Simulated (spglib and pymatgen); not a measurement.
## WCl5: one structure

Space group C2/m (No. 12); a = 17.779 Å, b = 17.980 Å, c = 6.231 Å, α = γ = 90.00°, β = 96.08°

```json
[
 {"atom": "W", "site": "8j", "symmetry": "1", "x": "0.3334", "y": "0.1064", "z": "0.4332"},
 {"atom": "W", "site": "4g", "symmetry": "2", "x": "0.0000", "y": "0.1064", "z": "0.0000"},
 {"atom": "Cl", "site": "8j", "symmetry": "1", "x": "0.4122", "y": "0.0942", "z": "0.1724"},
 {"atom": "Cl", "site": "8j", "symmetry": "1", "x": "0.0923", "y": "0.3087", "z": "0.3775"},
 {"atom": "Cl", "site": "4i", "symmetry": "m", "x": "0.0753", "y": "0.0000", "z": "0.8652"},
 {"atom": "Cl", "site": "8j", "symmetry": "1", "x": "0.4231", "y": "0.3090", "z": "0.1349"},
 {"atom": "Cl", "site": "8j", "symmetry": "1", "x": "0.0755", "y": "0.0939", "z": "0.3144"},
 {"atom": "Cl", "site": "4i", "symmetry": "m", "x": "0.2602", "y": "0.0000", "z": "0.2469"},
 {"atom": "Cl", "site": "8j", "symmetry": "1", "x": "0.2588", "y": "0.1913", "z": "0.2446"},
 {"atom": "Cl", "site": "8j", "symmetry": "1", "x": "0.2457", "y": "0.4061", "z": "0.3066"},
 {"atom": "Cl", "site": "4i", "symmetry": "m", "x": "0.0934", "y": "0.5000", "z": "0.3810"}
]
```

Primitive lattice vectors (Å):
```
 8.8894  -8.9902   0.0000
 8.8894   8.9902   0.0000
-0.6596   0.0000   6.1963
```

**Question.** Compute the reciprocal basis b1, b2, b3 (a_i·b_j = 2π δ_ij).

**Answer.** rows in 1/Å:
```
 0.3534  -0.3494   0.0376
 0.3534   0.3494   0.0376
 0.0000   0.0000   1.0140
```

Zone volume 0.2505 Å⁻³.

**Question.** Reduce the Γ-centred 4×4×8 Monkhorst–Pack mesh by symmetry and time reversal: how many points are left?

**Answer.** 44 of 128.

The structure is the DFT-relaxed one (GGA, GGA+U or r2SCAN) of Materials Project entry mp-27160. Worked out with spglib and pymatgen to 0.01 Å.
